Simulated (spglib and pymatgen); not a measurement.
Ce2CN3Cl: a form to analyse

This cell was written in a non-standard basis with a shifted origin.

```cif
data_C2Ce4Cl2N6
_chemical_formula_sum 'C2 Ce4 Cl2 N6'
_space_group_name_H-M_alt 'P 1'
_space_group_IT_number 1
_cell_length_a 9.03621
_cell_length_b 9.03621
_cell_length_c 10.17796
_cell_angle_alpha 49.716
_cell_angle_beta 49.716
_cell_angle_gamma 94.811
loop_
_space_group_symop_operation_xyz
  'x, y, z'
loop_
_atom_site_label
_atom_site_type_symbol
_atom_site_fract_x
_atom_site_fract_y
_atom_site_fract_z
_atom_site_occupancy
C1 C 0.65958 0.18658 0.71268 1
C2 C 0.15958 0.68658 0.71268 1
Ce1 Ce 0.29591 0.05025 0.71268 1
Ce2 Ce 0.95062 0.97762 0.63060 1
Ce3 Ce 0.02325 0.32291 0.71268 1
Ce4 Ce 0.36854 0.39554 0.79476 1
Cl1 Cl 0.78354 0.56262 0.71268 1
Cl2 Cl 0.53562 0.81054 0.71268 1
N1 N 0.31859 0.34559 0.39466 1
N2 N 0.65720 0.03496 0.86668 1
N3 N 0.00057 0.02757 0.03070 1
N4 N 0.31120 0.68896 0.55868 1
N5 N 0.00796 0.68420 0.86668 1
N6 N 0.66196 0.33820 0.55868 1
```

Q: Reduce this cell to its standard setting and name the space group.

A: Orthorhombic, point group mmm, Pearson symbol oS28; the primitive cell holds 14 atoms. Sites, in one of the equivalent choices of origin:

Space group Cmmm (No. 65); a = 9.394 Å, b = 13.304 Å, c = 3.917 Å, α = 90.00°, β = 90.00°, γ = 90.00°

```json
[
 {"atom": "Ce", "site": "4h", "symmetry": "2mm", "x": "0.2090", "y": "0.5000", "z": "0.5000"},
 {"atom": "Ce", "site": "4i", "symmetry": "m2m", "x": "0.0000", "y": "0.1363", "z": "0.0000"},
 {"atom": "C", "site": "4f", "symmetry": "..2/m", "x": "0.2500", "y": "0.2500", "z": "0.5000"},
 {"atom": "N", "site": "8q", "symmetry": "..m", "x": "0.1730", "y": "0.1754", "z": "0.5000"},
 {"atom": "N", "site": "4g", "symmetry": "2mm", "x": "0.1590", "y": "0.0000", "z": "0.0000"},
 {"atom": "Cl", "site": "4i", "symmetry": "m2m", "x": "0.0000", "y": "0.3760", "z": "0.0000"}
]
```

Coordinates from mp-1213870 of the Materials Project (computed, not measured). (spglib and pymatgen; tolerance 0.01 Å.)
